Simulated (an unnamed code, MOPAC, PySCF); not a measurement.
Dissociation curve of OH, doublet.

- FCI = full CI/aug-cc-pVDZ, frozen core run with the unnamed code
- UHF/aug-cc-pVDZ (unnamed code)
- UMP2 = MP2 on UHF/aug-cc-pVDZ, frozen core (unnamed code)
- UCCSD = CCSD on UHF/aug-cc-pVDZ, frozen core (unnamed code)
- UCCSD(T) = CCSD(T) on UHF/aug-cc-pVDZ, frozen core (unnamed code)
- CASSCF(7,5)/aug-cc-pVDZ (unnamed code)
- MRCISD+Q = FIC MRCISD+Q on CASSCF(7,5)/aug-cc-pVDZ, frozen core (unnamed code)
- NEVPT2 = SC NEVPT2 on CASSCF(7,5)/aug-cc-pVDZ, frozen core (unnamed code)
- NEVPT4(SD) = FIC NEVPT4(SD) on CASSCF(7,5)/aug-cc-pVDZ, frozen core run with the unnamed code
- UCCSDT = CCSDT on UHF/aug-cc-pVDZ, frozen core in the unnamed code
- UCCSDT(Q) = CCSDT(Q) on UHF/aug-cc-pVDZ, frozen core in the unnamed code
- UKS-BLYP = unrestricted BLYP/aug-cc-pVDZ run with the unnamed code
- UKS-B3LYP = unrestricted B3LYP/aug-cc-pVDZ (unnamed code)
- UKS-PBE = unrestricted PBE/aug-cc-pVDZ run with the unnamed code
- AM1, unrestricted, heats of formation (MOPAC)
- UKS-B3LYP/6-31G* = PySCF with unrestricted B3LYP/6-31G*, spherical d
- UMP2/3-21G = unrestricted MP2 (frozen core)/3-21G in PySCF
- UMP2/6-31G* = PySCF with unrestricted MP2 (frozen core)/6-31G*, spherical d

Minimum and curvature come from a quartic fit to the scan points round the minimum, the wavenumber from the most abundant isotopes. The energy at the longest distance isn't given for restricted levels, nor where a curve turns over.

```csv
method,R at the minimum / Å,force constant / mdyn Å⁻¹,E(3.91 Å) − E(min) / kcal/mol,harmonic wavenumber / cm⁻¹
FCI,0.980,7.56,100.0,3680
UHF,0.955,9.13,67.7,4040
UMP2,0.975,7.93,99.9,3770
UCCSD,0.978,7.71,98.8,3710
UCCSD(T),0.980,7.58,99.8,3680
"CASSCF(7,5)",0.978,7.42,83.9,3650
MRCISD+Q,0.979,7.59,99.4,3690
NEVPT2,0.981,7.65,100.9,3700
NEVPT4(SD),0.980,7.60,99.5,3690
UCCSDT,0.980,7.56,99.8,3680
UCCSDT(Q),0.980,7.56,99.9,3680
UKS-BLYP,0.991,6.99,108.2,3540
UKS-B3LYP,0.979,7.57,106.7,3680
UKS-PBE,0.988,7.17,108.5,3580
AM1,0.949,7.29,111.0,3610
UKS-B3LYP/6-31G*,0.983,7.38,101.5,3630
UMP2/3-21G,1.006,6.38,72.8,3380
UMP2/6-31G*,0.980,7.73,89.1,3720
```

The unrestricted determinant behind UHF, UMP2, UCCSD, UCCSD(T), UCCSDT, UCCSDT(Q), UMP2/3-21G, UMP2/6-31G* is spin-contaminated at 1.30 to 3.91 Å (<S²> up to 1.8, against 0.75 for a pure doublet). The unrestricted determinant behind UKS-BLYP, UKS-PBE is spin-contaminated at 1.73 to 3.91 Å (<S²> up to 1.7, against 0.75 for a pure doublet). The unrestricted determinant behind UKS-B3LYP, UKS-B3LYP/6-31G* is spin-contaminated at 1.59 to 3.91 Å (<S²> up to 1.8, against 0.75 for a pure doublet).
